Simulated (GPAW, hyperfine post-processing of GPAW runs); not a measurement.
# VOF: isotropic lines and sites in a paramagnetic 19F spectrum

Calculated values: DFT, revPBE+U, plane-wave PAW, GPAW setups, collinear spin, scalar-relativistic (GPAW), contact and point-dipole shifts scaled to 330 K with Θ = 0 K (a pure Curie law); spin-only moments, above the ordering temperature.

```xyz
12
Lattice="7.2380 0.0000 0.0000 0.0000 3.3076 0.0000 0.0000 0.0000 5.2550" Properties=species:S:1:pos:R:3 pbc="T T T"
V     2.4956    0.8269    1.9256
V     1.1234    2.4807    4.5531
V     6.1146    0.8269    0.7020
V     4.7424    2.4807    3.3295
F     2.7831    2.4807    0.6217
F     0.8359    0.8269    3.2492
F     6.4021    2.4807    2.0058
F     4.4549    0.8269    4.6334
O     2.7080    2.4807    3.1696
O     0.9110    0.8269    0.5421
O     6.3270    2.4807    4.7129
O     4.5301    0.8269    2.0854
```

19F MAS at 2.35 T (94.2 MHz), 30 kHz, 330 K; contact and dipolar shift alone, no orbital or quadrupolar part; lines under 1.5 % of the strongest are left out. NMR lines, with heights relative to the strongest:

```tsv
position (ppm)	intensity
1669.0	1.8
1987.5	12
2306.1	32
2624.6	100
2943.1	45
3261.7	6.9
```

**Question.** Which lines are isotropic ones rather than spinning sidebands, and which F atoms give them?

Sidebands are spaced by 319 ppm (the spinning rate over the resonance of 94.2 MHz). An isotropic line need not be the tallest: it is the area-weighted centre of its own family of sidebands, and the one that stays put when the rate is changed. Isotropic shifts: 2625 ppm for atom 5 and the 3 atoms equivalent to it (bonded to 3 V at 2.12 Å), reduced anisotropy -645 ppm.

Wall times in the study that this comes from, which may hold more runs than are used here (GPAW, SCF, VOF, 12 atoms, k-mesh 3×6×4), all on 4 MPI ranks of Arm Neoverse V1, shared host:

| level | cutoff | runs | wall time |
| --- | --- | --- | --- |
| revPBE+U, spin-polarised | 500 eV | 4 | 3.7 to 5.8 min each |
| revPBE, spin-polarised | 500 eV | 1 | 2.8 min |
| LDA+U, spin-polarised | 500 eV | 1 | 3.9 min |
| revPBE+U, spin-polarised | 650 eV | 1 | 5 min |

[Logs are printed without paths, hosts, clocks, repeated set-up lines and the standing remarks that a program may print on its own settings, such as how far it seeks lower states.]

[Hosts, paths, dates, database ids (printed as entryN), source tags and the programs' standing remarks are cut or masked in the printed files.]
